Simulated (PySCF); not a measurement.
The scaffold SiH2Cl-X carries different groups X. Gas-phase values, no solvent. One relaxed conformer stands for each flexible species; it need not be the lowest. Strings in code marks are SMILES.

These are B3LYP-D3(BJ)/def2-TZVP // PBE0-D4/def2-TZVP in PySCF values and carry that method's errors. All candidates: neutral, multiplicity 1. B3LYP has the VWN-RPA correlation part, as in Gaussian. Delta-SCF ions had no search for a lower state. Excitations are Tamm–Dancoff values on a coarser integration grid. The basis has no diffuse functions, so Rydberg states are missing or too high.

| Quantity | Value |
|---|---|
| LUMO | -0.11 eV |
| vertical ionisation energy (Delta-SCF) | 11.17 eV |
| S1 excitation (TDA) | 7.43 eV |

**Question.** Say which member has these values.
A. `[AlH2][SiH2]Cl`
B. `O[SiH2]Cl` (H–O–Si–Cl torsion 61°)
C. `Cl[SiH2][SeH]` (Cl–Si–Se–H torsion 72°)
D. `N#C[SiH2]Cl`

**Answer.** B, `O[SiH2]Cl` (H–O–Si–Cl torsion 61°). The others give `Cl[SiH2][SeH]` (Cl–Si–Se–H torsion 72°): -0.57 eV, 9.67 eV, 5.39 eV; `[AlH2][SiH2]Cl`: -2.51 eV, 9.54 eV, 3.94 eV; `N#C[SiH2]Cl`: -1.58 eV, 11.77 eV, 6.60 eV
